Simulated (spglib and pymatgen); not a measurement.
## BaTaSe$_{3}$: one structure

```
BaTaSe3
1.0
    7.27841     0.00000     0.00000
   -3.63921     6.30329     0.00000
    0.00000     0.00000     5.92589
Ba Ta Se
2 2 6
Direct
  0.66667   0.33333   0.25000
  0.33333   0.66667   0.75000
  0.00000   0.00000   0.00000
  0.00000   0.00000   0.50000
  0.82756   0.65511   0.75000
  0.17244   0.34489   0.25000
  0.17244   0.82756   0.25000
  0.82756   0.17244   0.75000
  0.34489   0.17244   0.75000
  0.65511   0.82756   0.25000
```

Problem. Compute the reciprocal basis b1, b2, b3 (a_i·b_j = 2π δ_ij).

Solution. rows in 1/Å:
```
0.8633  0.4984  0.0000
0.0000  0.9968  0.0000
0.0000  0.0000  1.0603
```

Zone volume 0.9124 Å⁻³.

Problem. How many irreducible k-points remain of a Γ-centred 4×4×4 mesh, with time reversal?

Solution. 12 of 64.

Problem. Give a standard band path and its points in this reciprocal basis.

Solution. One answer among several that fit: the path of Hinuma et al. (seekpath, lattice type hP2): Γ–M, M–K, K–Γ, Γ–A, A–L, L–H, H–A, L–M, H–K.

```
point      k1      k2      k3
-----  ------  ------  ------
Γ      0.0000  0.0000  0.0000
M      0.5000  0.0000  0.0000
K      0.3333  0.3333  0.0000
A      0.0000  0.0000  0.5000
L      0.5000  0.0000  0.5000
H      0.3333  0.3333  0.5000
```

Coordinates from mp-1078588 of the Materials Project (computed, not measured). Worked out with spglib and pymatgen to 0.01 Å.
